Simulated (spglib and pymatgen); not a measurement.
Space group P6₃/mmc (No. 194); a = b = 5.231 Å, c = 8.948 Å, α = β = 90.00°, γ = 120.00°

```csv
atom,site,symmetry,x,y,z
Y,4f,3m.,0.3333,0.6667,0.0675
Ru,6h,mm2,0.3403,0.1701,0.2500
Ru,2a,-3m.,0.0000,0.0000,0.0000
```

**Question.** Describe the stacking of atomic layers parallel to (100) and the surface mesh of an ideal cut.

**Answer.** Surface mesh 5.231 Å × 8.948 Å, angle 90.0°, area 46.80 Å². The stacking repeats (up to a lateral shift) every 4.530 Å. Layers (atoms within 0.1 Å grouped), per mesh:

```json
[
 {"layer": "1", "height (Å)": "0.02", "atoms": "Ru Y2", "gap to next (Å)": "0.75"},
 {"layer": "2", "height (Å)": "0.77", "atoms": "Ru2", "gap to next (Å)": "0.77"},
 {"layer": "3", "height (Å)": "1.54", "atoms": "Ru2", "gap to next (Å)": "0.77"},
 {"layer": "4", "height (Å)": "2.31", "atoms": "Ru2", "gap to next (Å)": "0.75"},
 {"layer": "5", "height (Å)": "3.06", "atoms": "Y2 Ru", "gap to next (Å)": "1.49"}
]
```

The structure is the DFT-relaxed one (GGA, GGA+U or r2SCAN) of Materials Project entry mp-568186. By spglib and pymatgen, symprec 0.01 Å.
